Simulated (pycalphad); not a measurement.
Computed with pycalphad from the COST 507 light-alloy database (1999), at 1 atm. The database dates from 1999; later assessments differ in places, in temperatures and in the compounds included. Amounts are mole fractions of atoms.

Problem. Give the equilibrium state of Fe-9.48Ti (at.%) at 677 °C.

Solution. 
```
T = 950.00 K, P = 101325 Pa, N = 1 mol of atoms
G = -46417 J/mol, H = 14964 J/mol, S = 64.61 J/(mol K)  (SER reference)
chemical potentials (J/mol): Fe -39127, Ti -116029
phase             fraction      x(Fe)      x(Ti)
BCC_A2              0.7228     0.9845     0.0155
LAVES_C14           0.2772     0.6986     0.3014
```

Problem. Give the equilibrium state of Fe-9.48Ti (at.%) at 1352 °C.

Solution. 
```
T = 1625.00 K, P = 101325 Pa, N = 1 mol of atoms
G = -99373 J/mol, H = 52456 J/mol, S = 93.43 J/(mol K)  (SER reference)
chemical potentials (J/mol): Fe -92665, Ti -163431
phase             fraction      x(Fe)      x(Ti)
LIQUID              0.5667     0.8842     0.1158
BCC_A2              0.4333     0.9327     0.0673
```

Database names, with the compositions (at.%) that they take in these runs: LAVES_C14: Fe 67-73 Ti 27-33. BCC_A2 is bcc.
